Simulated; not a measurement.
Unnamed-code run on InAs (R3m, 2 atoms in the cell): self-consistent single point.

Method: LDA (PW92), default PAW files made with PBE (plane waves; the unnamed code).

The change in words: lattice scaled by 0.98; kpoints.mp_grid.grid: 7 7 7 → 22 22 22. Reference geometry:
```
CELL_PARAMETERS angstrom
      0.00000     3.02091     3.02091
      3.02091     0.00000     3.02091
      3.02091     3.02091     0.00000
ATOMIC_POSITIONS crystal
  In 0.00478 0.00478 0.00478
  As 0.25000 0.25000 0.25000
```

Reference input (self-consistent single point, DFT, LDA (PW92), plane waves, default PAW files made with PBE): basis.ecutwfc = 420 eV; kpoints.mp_grid.grid = 7 7 7; hamiltonian.xc = lda; hamiltonian.pseudopotentials = {kind: paw} (the program's default PAW files); scf.occupations.method = fermi_dirac; scf.occupations.width = 0.05 eV. This run's input differs from it in these lines:

Input for the unnamed code:
```diff
@@ -3,5 +3,5 @@
   lattice:
-    - [0.000000, 3.020910, 3.020910]
-    - [3.020910, 0.000000, 3.020910]
-    - [3.020910, 3.020910, 0.000000]
+    - [0.000000, 2.960492, 2.960492]
+    - [2.960492, 0.000000, 2.960492]
+    - [2.960492, 2.960492, 0.000000]
   atoms:
@@ -12,3 +12,3 @@
 kpoints:
-  mp_grid: { grid: [7, 7, 7] }
+  mp_grid: { grid: [22, 22, 22] }
 hamiltonian:
```

Output, abridged:

```
SCF iter   1: F=—  HF=-10231.212111 eV  |F-HF|=—  |Δ(HF+E_count)|=         —  Δρ=7.16e-3  dr2=1.94e-2  ethr=1.77e-3  ⟨swp⟩=6.0  Hψ=91750  notcnv=0
all-band conjugate gradients solve this SCF's bands
preconditioner: auto → none
SCF iter   2: F=—  HF=-10231.205367 eV  |F-HF|=—  |Δ(HF+E_count)|=   6.74e-3  Δρ=2.29e-3  dr2=1.22e-3  ethr=6.91e-5  ⟨swp⟩=2.4  Hψ=40192  notcnv=0
   [... lines left out ...]
SCF iter   5: F=—  HF=-10231.205183 eV  |F-HF|=—  |Δ(HF+E_count)|=   5.10e-6  Δρ=2.19e-5  dr2=1.96e-7  ethr=4.65e-8  ⟨swp⟩=2.0  Hψ=32769  notcnv=0
SCF iter   6: F=-10231.205183 eV  HF=-10231.205183 eV  |F-HF|=1.42e-9  |Δ(HF+E_count)|=   3.01e-8  Δρ=5.19e-6  dr2=1.30e-8  ethr=3.57e-10  ⟨swp⟩=5.0  Hψ=78668  notcnv=0
the last iteration of the SCF fills more bands at one k-point than at another …
SCF 1 converged in 6 iterations: F = -10231.205183 eV  dr2 = 1.30e-8
Free energy (F): -10231.205183 eV
Internal energy: -10231.205131 eV  (E = F + TS)
E sigma→0 (E₀):  -10231.205157 eV
Entropy (-TS):   -0.000052 eV (-0.026 meV/atom)
Fermi energy:    8.607518 eV
--- Forces (eV/Å), atoms counted from 1 ---
  atom   1  In    -0.27331401    -0.27331401    -0.27331401
  atom   2  As     0.27331447     0.27331447     0.27331447
--- Stress (GPa, compression-positive) ---
        3.653197       0.946882       0.946882
        0.946882       3.653197       0.946882
        0.946882       0.946882       3.653197
  P = ⅓ Tr σ = 3.6532 GPa (36.532 kbar)
  The stress holds the Pulay correction. Without it, at fixed plane waves, as pw.x and ABINIT print it: P = 3.6228 GPa
```

The run converged in 6 iterations. Against the reference run the free energy rises by 10.9 meV/atom, the pressure goes from -0.38 to 3.65 GPa and the largest force goes from 0.407 to 0.473 eV/Å.

The starting cell has typed, rounded lattice constants, without a prior relaxation at this level. Its lattice was rescaled by up to half a per cent. One atom was moved a little off its site on purpose. For this run, on top of that: lattice scaled by 0.98. With a pressure of about 4 GPa the cell is away from its equilibrium volume at this level. The unnamed code's pressure includes its estimate of the finite-basis (Pulay) stress. The run gives no clean gap (levels at the Fermi energy touch, overlap or are partly filled at this smearing), which alone does not show that the compound is a metal.
